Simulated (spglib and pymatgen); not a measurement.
This cell was written in a non-standard basis with a shifted origin.

```yaml
crystal:
  lattice:
    - [9.44024, -3.25970, 0.52777]
    - [4.70359, 3.29634, -0.59515]
    - [7.08926, 0.71976, 3.98841]
  atoms:
    - { symbol: Br, position: [0.08391, 0.49013, 0.84771] }
    - { symbol: Br, position: [0.58391, 0.98976, 0.34771] }
    - { symbol: Br, position: [0.08391, 0.48976, 0.34771] }
    - { symbol: Cs, position: [0.58391, 0.98183, 0.84771] }
    - { symbol: In, position: [0.08391, 0.99070, 0.84771] }
```

Task: What is the symmetry of this crystal? Give space group, standard cell and sites.

Result: Tetragonal, point group 4mm, Pearson symbol tP5; the primitive cell holds 5 atoms. Sites, in one of the equivalent choices of origin:

Space group P4mm (No. 99); a = b = 5.7740 Å, c = 5.7744 Å, α = β = γ = 90.00°

```csv
atom,site,symmetry,x,y,z
Cs,1b,4mm,0.5000,0.5000,0.0057
In,1a,4mm,0.0000,0.0000,0.5146
Br,2c,2mm.,0.0000,0.5000,0.5137
Br,1a,4mm,0.0000,0.0000,0.0140
```

Coordinates from mp-998323 of the Materials Project (computed, not measured). Worked out with spglib and pymatgen to 0.01 Å.
